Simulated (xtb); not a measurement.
Sb(F)(TeH)2 (FH2SbTe2), SMILES [TeH][Sb]([F])[TeH]. All values are semi-empirical tight-binding results from xtb (GFN2-xTB unless named), good for trends rather than for accurate numbers. Coordinates come from a GFN2-xTB optimisation.

For metal compounds this method's bond lengths and energies can be far off.

### Question
Estimate the properties. (Estimate from the structure and the level; the computed values follow.)

### Answer

```yaml
point_group_as_xtb_finds_it: Cs
orbital_gap: 3.60 eV
zero_point_energy: 9.1 kcal/mol
G − E(el) at 298.15 K (modified RRHO): -14.4 kcal/mol
```
